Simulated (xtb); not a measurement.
H4Si2, triplet, at a GFN2-xTB geometry (a higher spin typed on purpose: for a closed-shell molecule this is an excited state), atoms displaced at random by about 0.1 Å a coordinate; xtb 6.7.1 with GFN2-xTB.

The xtb input:
```
$ xtb mol.xyz --gfn 2 --uhf 2 --opt --input xcontrol --json

# file mol.xyz
6

Si    -0.89816002     0.13782516    -0.28387581
Si     1.11869598     0.05116943     0.13738773
H     -2.00361063     1.00664043     0.28961774
H     -1.69630182    -1.26424593    -0.17789792
H      1.90325063    -0.94304690    -0.12463043
H      1.82470540     1.19594421     0.21881077

# file xcontrol
$opt
  engine=lbfgs
$end
```

The log (banner, timings and long lists left out):

```
   ID    Z sym.   atoms
    1   14 Si     1, 2
    2    1 H      3-6

           -------------------------------------------------
          |                Calculation Setup                |
           -------------------------------------------------

           -------------------------------------------------
          |                 G F N 2 - x T B                 |
           -------------------------------------------------

          ...................................................
          :                      SETUP                      :
          :.................................................:
          :  # basis functions                  24          :
          :  # atomic orbitals                  22          :
          :  # shells                           10          :
          :  # electrons                        12          :
          :  max. iterations                   250          :
          :  Hamiltonian                  GFN2-xTB          :
          :  restarted?                      false          :
          :  GBSA solvation                  false          :
          :  PC potential                    false          :
          :  electronic temp.          300.0000000     K    :
          :  accuracy                    1.0000000          :
          :  -> integral cutoff          0.2500000E+02      :
          :  -> integral neglect         0.1000000E-07      :
          :  -> SCF convergence          0.1000000E-05 Eh   :
          :  -> wf. convergence          0.1000000E-03 e    :
          :  Broyden damping             0.4000000          :
          :  net charge                          0          :
          :  unpaired electrons                  2          :
          ...................................................

 iter      E             dE          RMSdq      gap      omega  full diag
   1     -5.3965681 -0.539657E+01  0.640E+00    0.96       0.0  T
   2     -5.4269858 -0.304177E-01  0.489E+00    0.97       1.0  T
   3     -5.4281658 -0.117999E-02  0.285E+00    0.91       1.0  T
   4     -5.4283781 -0.212265E-03  0.595E-01    0.85       1.0  T
   5     -5.4283691  0.894161E-05  0.305E-01    0.84       1.0  T
   6     -5.4284126 -0.434881E-04  0.704E-02    0.85       1.0  T
   7     -5.4284120  0.641683E-06  0.446E-02    0.85       1.0  T
   8     -5.4284133 -0.131557E-05  0.718E-03    0.85       5.7  T
   9     -5.4284133 -0.235977E-07  0.326E-03    0.85      12.5  T
  10     -5.4284133 -0.378961E-08  0.734E-04    0.85      55.6  T
  11     -5.4284133 -0.395985E-10  0.301E-04    0.85     135.5  T

   *** convergence criteria satisfied after 11 iterations ***

 transition dipole moment (au) for excitation:           6           7
     X       Y       Z
  -1.7492   0.1395  -0.6333  total (au/Debye):    1.866   4.742
 dE (eV)             :    1.607
 oscillator strength :  0.19379E+00

         :::::::::::::::::::::::::::::::::::::::::::::::::::::
         ::                     SUMMARY                     ::
         :::::::::::::::::::::::::::::::::::::::::::::::::::::
         :: total energy              -5.314861178790 Eh    ::
         :: gradient norm              0.224917347815 Eh/a0 ::
         :: HOMO-LUMO gap              0.849488139310 eV    ::
         ::.................................................::
         :: SCC energy                -5.428413000930 Eh    ::
         :: -> isotropic ES            0.008443706954 Eh    ::
         :: -> anisotropic ES          0.001017296026 Eh    ::
         :: -> anisotropic XC          0.001050221658 Eh    ::
         :: -> dispersion             -0.003630139700 Eh    ::
         :: repulsion energy           0.113551822140 Eh    ::
         :: add. restraining           0.000000000000 Eh    ::
         :: total charge               0.000000000000 e     ::
         :::::::::::::::::::::::::::::::::::::::::::::::::::::

      -----------------------------------------------------------
[...]
 * total energy  :    -5.3785002 Eh     change       -0.1922094E-03 Eh
 * total energy  :    -5.3786157 Eh     change       -0.1155494E-03 Eh
 * total energy  :    -5.3787312 Eh     change       -0.1155201E-03 Eh
 * total energy  :    -5.3788324 Eh     change       -0.1011808E-03 Eh
 * total energy  :    -5.3788916 Eh     change       -0.5912959E-04 Eh
 * total energy  :    -5.3789231 Eh     change       -0.3155111E-04 Eh
 * total energy  :    -5.3788692 Eh     change        0.5389352E-04 Eh
 * total energy  :    -5.3789497 Eh     change       -0.8051186E-04 Eh
 * total energy  :    -5.3789491 Eh     change        0.6161870E-06 Eh
 * total energy  :    -5.3789613 Eh     change       -0.1221859E-04 Eh
 * total energy  :    -5.3789612 Eh     change        0.1247488E-06 Eh
 * total energy  :    -5.3789616 Eh     change       -0.3623461E-06 Eh
   *** GEOMETRY OPTIMIZATION CONVERGED AFTER 26 CYCLES ***
         :: total energy              -5.378961565023 Eh    ::
[...]

    * Orbital Energies and Occupations

         #    Occupation            Energy/Eh            Energy/eV
      -------------------------------------------------------------
         1        2.0000           -0.7069759             -19.2378
         2        2.0000           -0.5862967             -15.9539
         3        2.0000           -0.4088142             -11.1244
         4        2.0000           -0.4085207             -11.1164
         5        2.0000           -0.3753593             -10.2140
         6        1.0000           -0.2670835              -7.2677
         7        1.0000           -0.2646862              -7.2025 (HOMO)
         8                         -0.1739498              -4.7334 (LUMO)
         9                         -0.1568696              -4.2686
        10                         -0.1453148              -3.9542
        11                         -0.1178657              -3.2073
        12                         -0.1080674              -2.9407
        13                         -0.0576562              -1.5689
        14                         -0.0508006              -1.3824
        15                         -0.0161043              -0.4382
        16                          0.0101263               0.2756
        17                          0.0248174               0.6753
        18                          0.4545934              12.3701
       ...                                ...                  ...
        22                          1.1795345              32.0968
      -------------------------------------------------------------
                  HL-Gap            0.0907364 Eh            2.4691 eV
             Fermi-level           -0.2702697 Eh           -7.3544 eV

     #   Z          covCN         q      C6AA      α(0)
     1  14 Si       2.794     0.227   186.819    30.007
     2  14 Si       2.794     0.228   186.812    30.007
     3   1 H        0.916    -0.132     6.827     4.087
     4   1 H        0.914    -0.096     5.414     3.640
     5   1 H        0.914    -0.096     5.418     3.641
     6   1 H        0.916    -0.132     6.827     4.087

 Mol. C6AA /au·bohr⁶  :       1362.345511
 Mol. C8AA /au·bohr⁸  :      69845.124166
 Mol. α(0) /au        :         75.467801

Wiberg/Mayer (AO) data.
largest (>0.10) Wiberg bond orders for each atom

 ---------------------------------------------------------------------------
     #   Z sym  total        # sym  WBO       # sym  WBO       # sym  WBO
 ---------------------------------------------------------------------------
     1  14 Si   3.290 --     2 Si   1.405     3 H    0.888     4 H    0.885
     2  14 Si   3.290 --     1 Si   1.405     6 H    0.888     5 H    0.885
     3   1 H    0.983 --     1 Si   0.888
     4   1 H    0.989 --     1 Si   0.885
     5   1 H    0.989 --     2 Si   0.885
     6   1 H    0.983 --     2 Si   0.888
 ---------------------------------------------------------------------------

Topologies differ in total number of bonds
Writing topology from bond orders to xtbtopo.mol

molecular dipole:
                 x           y           z       tot (Debye)
 q only:       -0.008       0.135       0.016
   full:        0.013      -0.216      -0.026       0.555
molecular quadrupole (traceless):
                xx          xy          yy          xz          yz          zz
 q only:       -3.177      -0.434       2.165       1.108       0.212       1.012
  q+dip:       -0.589      -0.188       0.213       0.962       0.037       0.376
   full:       -3.178      -0.342       2.084       0.013       0.120       1.095

optimized geometry written to: xtbopt.xyz

           -------------------------------------------------
          | TOTAL ENERGY               -5.378961565023 Eh   |
          | GRADIENT NORM               0.000084902763 Eh/α |
          | HOMO-LUMO GAP               2.469063593002 eV   |
           -------------------------------------------------

normal termination of xtb
```
